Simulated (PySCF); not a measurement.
NaH, SMILES [NaH]. Heavy atoms are numbered as in [NaH:1]. Hydrogens are named by the atom that carries them.

Geometry: B3LYP-D3(BJ)/def2-TZVPD.

Calculation: HF/pcSseg-2 in PySCF.

GIAO shieldings, no solvent; atoms alike by connectivity are averaged. δ = σ(ref) − σ: ¹H against TMS (σ = 31.98 ppm), references at their B3LYP-D3(BJ)/def2-TZVP geometries, non-relativistic.

```json
[
 {"nucleus": "¹H", "atoms": "H on Na1", "count": "1", "δ (ppm)": "5.82"}
]
```
